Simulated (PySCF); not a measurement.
Gas-phase reaction: 3 (CH₃)₂SiH₂ + C₃H₄ (cyclic) = 2 Si(CH₃)₄ + H₂CSiH₂

Energies from PySCF, thermal terms from the rigid-rotor harmonic-oscillator model, ideal gas at 1 bar. † marks an energy on the PBE0/def2-TZVP geometry and frequencies; other levels use their own. MP2 and CCSD(T) freeze the core. All species are closed-shell singlets. H₂CSiH₂: computed as isolated molecules; such fragments, hydroxides, amides, oligomers or adducts are transient or little studied in the gas. MP2 isn't extrapolated to the basis-set limit. CCSD(T) isn't extrapolated to the basis-set limit.

```csv
level,"ΔH°(298 K), kJ"
BLYP/def2-TZVP†,(withheld)
CCSD(T)/def2-SVP†,-223
MP2/def2-TZVPP†,-258
PBE/def2-SVP,(withheld)
PBE/def2-TZVP†,-237
PBE0/def2-SVP†,-229
r2SCAN/def2-TZVP†,(withheld)
```

Question: Complete the blanks.

Answer: 
- BLYP/def2-TZVP†, ΔH°(298 K), kJ: -214
- PBE/def2-SVP, ΔH°(298 K), kJ: -223
- r2SCAN/def2-TZVP†, ΔH°(298 K), kJ: -256
